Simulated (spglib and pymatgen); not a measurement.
**La₂Zn₅Sn: a form to analyse**

Space group Cmcm (No. 63); a = 4.5405 Å, b = 16.7216 Å, c = 9.1067 Å, α = β = γ = 90.00°

```tsv
atom	site	symmetry	x	y	z
La	4c	m2m	0.0000	0.2077	0.2500
La	4a	2/m..	0.0000	0.0000	0.0000
Zn	8f	m..	0.0000	0.1849	0.6098
Zn	8f	m..	0.0000	0.6566	0.0132
Zn	4c	m2m	0.0000	0.3968	0.2500
Sn	4c	m2m	0.0000	0.5569	0.2500
```

Question: Which lines does a powder of this crystal give with Co Kα radiation (λ = 1.79026 Å)?

Answer: Simulated powder pattern, Co Kα, λ = 1.79026 Å (kinematic, ideal powder, no thermal factors, no anomalous dispersion; the 30 strongest lines at most, above 1 %, up to 2θ = 90°):

```json
[
 {"2θ (°)": "31.64", "I/Imax (%)": "12", "hkl": "(131)"},
 {"2θ (°)": "32.94", "I/Imax (%)": "40", "hkl": "(112)"},
 {"2θ (°)": "36.57", "I/Imax (%)": "7.1", "hkl": "(023)"},
 {"2θ (°)": "37.47", "I/Imax (%)": "13", "hkl": "(060)"},
 {"2θ (°)": "37.50", "I/Imax (%)": "100", "hkl": "(132)"},
 {"2θ (°)": "38.83", "I/Imax (%)": "69", "hkl": "(150)"},
 {"2θ (°)": "39.25", "I/Imax (%)": "15", "hkl": "(061)"},
 {"2θ (°)": "42.04", "I/Imax (%)": "40", "hkl": "(113)"},
 {"2θ (°)": "44.24", "I/Imax (%)": "36", "hkl": "(062)"},
 {"2θ (°)": "45.83", "I/Imax (%)": "11", "hkl": "(133)"},
 {"2θ (°)": "46.30", "I/Imax (%)": "21", "hkl": "(004)"},
 {"2θ (°)": "46.44", "I/Imax (%)": "55", "hkl": "(200)"},
 {"2θ (°)": "51.53", "I/Imax (%)": "11", "hkl": "(171)"},
 {"2θ (°)": "51.70", "I/Imax (%)": "20", "hkl": "(063)"},
 {"2θ (°)": "52.77", "I/Imax (%)": "9.2", "hkl": "(153)"},
 {"2θ (°)": "55.84", "I/Imax (%)": "16", "hkl": "(134)"},
 {"2θ (°)": "56.23", "I/Imax (%)": "7.4", "hkl": "(082)"},
 {"2θ (°)": "61.98", "I/Imax (%)": "7.8", "hkl": "(154)"},
 {"2θ (°)": "62.39", "I/Imax (%)": "8.1", "hkl": "(261)"},
 {"2θ (°)": "62.74", "I/Imax (%)": "8.7", "hkl": "(190)"},
 {"2θ (°)": "66.08", "I/Imax (%)": "22", "hkl": "(262)"},
 {"2θ (°)": "67.67", "I/Imax (%)": "14", "hkl": "(204)"},
 {"2θ (°)": "72.01", "I/Imax (%)": "15", "hkl": "(263)"},
 {"2θ (°)": "75.82", "I/Imax (%)": "6.4", "hkl": "(282)"},
 {"2θ (°)": "77.91", "I/Imax (%)": "6.1", "hkl": "(1 11 1)"},
 {"2θ (°)": "79.92", "I/Imax (%)": "17", "hkl": "(136)"},
 {"2θ (°)": "80.12", "I/Imax (%)": "12", "hkl": "(332)"},
 {"2θ (°)": "80.96", "I/Imax (%)": "8.4", "hkl": "(350)"},
 {"2θ (°)": "81.44", "I/Imax (%)": "17", "hkl": "(194)"},
 {"2θ (°)": "84.41", "I/Imax (%)": "6.5", "hkl": "(0 12 2)"}
]
```

The structure is the DFT-relaxed one (GGA, GGA+U or r2SCAN) of Materials Project entry mp-1205365. By spglib and pymatgen, symprec 0.01 Å.
